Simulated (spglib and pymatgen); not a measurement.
## Ti3(BiO3)4 in I4/mmm

```cif
data_Bi8O24Ti6
_chemical_formula_sum 'Ti6 Bi8 O24'
_space_group_name_H-M_alt 'I4/mmm'
_space_group_IT_number 139
_space_group_name_Hall '-I 4 2'
_cell_length_a 3.83811
_cell_length_b 3.83811
_cell_length_c 33.24184
_cell_angle_alpha 90.000
_cell_angle_beta 90.000
_cell_angle_gamma 90.000
loop_
_atom_site_label
_atom_site_type_symbol
_atom_site_symmetry_multiplicity
_atom_site_Wyckoff_symbol
_atom_site_fract_x
_atom_site_fract_y
_atom_site_fract_z
_atom_site_occupancy
Ti1 Ti 2 b 0.00000 0.00000 0.50000 1
Ti2 Ti 4 e 0.00000 0.00000 0.37220 1
Bi1 Bi 4 e 0.00000 0.00000 0.21130 1
Bi2 Bi 4 e 0.00000 0.00000 0.06660 1
O1 O 4 e 0.00000 0.00000 0.44040 1
O2 O 8 g 0.00000 0.50000 0.11540 1
O3 O 4 c 0.00000 0.50000 0.00000 1
O4 O 4 d 0.00000 0.50000 0.25000 1
O5 O 4 e 0.00000 0.00000 0.31820 1
```

Question: Describe the stacking of atomic layers parallel to (100) and the surface mesh of an ideal cut.

Answer: Surface mesh 3.838 Å × 33.242 Å, angle 90.0°, area 127.59 Å². The stacking repeats (up to a lateral shift) every 1.919 Å. Layers (atoms within 0.1 Å grouped), per mesh:

```json
[
 {"layer": "1", "height (Å)": "0.00", "atoms": "Bi4 O12 Ti3", "formal charge": "0", "gap to next (Å)": "1.92"}
]
```

With formal charges Ti +4, Bi +3, O -2: every layer is neutral, Tasker type I (non-polar).

Coordinates from mp-23335 of the Materials Project (computed, not measured). Analysis: spglib and pymatgen, 0.01 Å.
